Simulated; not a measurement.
Reaction: C2H4O2 (SMILES OC(C)=O) → C2H3O (SMILES O=[C]C, doublet) + HO (SMILES [OH], doublet) (the C-O bond breaks)
Each species at its own B3LYP-D3(BJ)/def2-TZVP minimum, one conformer.

Total energies in hartree. Open shells are spin-unrestricted; no spin-orbit coupling. Correlated methods leave the cores frozen. No relativity.

```tsv
species	HF/cc-pVTZ	CCSD(T)/cc-pVTZ	HF/cc-pVQZ	CCSD(T)/cc-pVQZ	CCSD(T)/cc-pVDZ	CCSDT(Q)/cc-pVDZ
1: C2H4O2 (SMILES CC(O)=O)	-227.90250	-228.75241	-227.91968	-228.82409	-228.51669	-228.51919
2: C2H3O (SMILES C[C]=O, doublet)	-152.35621	-152.93577	-152.36765	-152.98170	-152.78454	-152.78679
3: HO (SMILES [OH], doublet)	-75.41896	-75.63769	-75.42557	-75.66159	-75.55935	-75.55979
```

Problem. Work out the bond dissociation energy (electronic) in kcal/mol: take Hartree-Fock from cc-pVQZ, extrapolate the CCSD(T) correlation energy as X^-3 (X = 3, 4), and add CCSDT(Q) - CCSD(T) in cc-pVDZ. 1 hartree = 627.51 kcal/mol.

Solution. 
Species 1: correlation (64·(-0.90441) - 27·(-0.84991))/37 = -0.94418; step -0.00250; E1 = -227.91968 + (-0.94418) + (-0.00250) = -228.86636
Species 2: correlation (64·(-0.61405) - 27·(-0.57956))/37 = -0.63922; step -0.00225; E2 = -152.36765 + (-0.63922) + (-0.00225) = -153.00912
Species 3: correlation (64·(-0.23602) - 27·(-0.21873))/37 = -0.24864; step -0.00044; E3 = -75.42557 + (-0.24864) + (-0.00044) = -75.67465
-1·E1 +1·E2 +1·E3 = 0.18259 hartree = 114.6 kcal/mol.
